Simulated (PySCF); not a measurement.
Gas-phase reaction: 3 WO₂Cl₂ ⇌ W₂O₆ + WCl₆

Energies from PySCF (xtb for GFN2), thermal terms from the rigid-rotor harmonic-oscillator model, ideal gas at 1 bar. † marks an energy on the PBE0/def2-TZVP geometry and frequencies; other levels use their own. MP2 and CCSD(T) freeze the core. All species are closed-shell singlets. W: scalar-relativistic def2 core potential, no spin-orbit coupling. W₂O₆: computed as isolated molecules; such fragments, hydroxides, amides, oligomers or adducts are transient or little studied in the gas. MP2 isn't extrapolated to the basis-set limit; its ΔH°(298 K) is 337.9 kJ in def2-SVP and 306.8 kJ in def2-TZVPP. CCSD(T) isn't extrapolated to the basis-set limit. The harmonic model lacks anharmonicity and excited electronic states, which grow with temperature; levels with a mode under 35 cm⁻¹ are left out. Soft modes under 120 cm⁻¹ make the harmonic entropy rough for WO₂Cl₂, W₂O₆, WCl₆. Warning, large T1 diagnostic: W₂O₆, WCl₆, WO₂Cl₂ (CCSD(T)/def2-SVP†).

ΔH° and ΔS° at 298 K: BLYP/def2-TZVP† 287 kJ, -216 J/K; CCSD(T)/def2-SVP† 293 kJ, -216 J/K; GFN2-xTB 9 kJ, -178 J/K; MP2/def2-TZVPP† 307 kJ, -216 J/K.

Q: With the heat capacities included, give log10 K (1 bar) at 500, 800, 1000, 1200, 1400 K from BLYP/def2-TZVP†, CCSD(T)/def2-SVP†, GFN2-xTB, MP2/def2-TZVPP†.

A: 
```
T (K)  BLYP/def2-TZVP†  CCSD(T)/def2-SVP†  GFN2-xTB  MP2/def2-TZVPP†
-----  ---------------  -----------------  --------  ---------------
500              -41.2              -41.8     -10.1            -43.2
800              -29.7              -30.1      -9.4            -31.0
1000             -25.8              -26.1      -9.1            -26.8
1200             -23.2              -23.4      -8.9            -24.0
1400             -21.3              -21.5      -8.7            -22.0
```
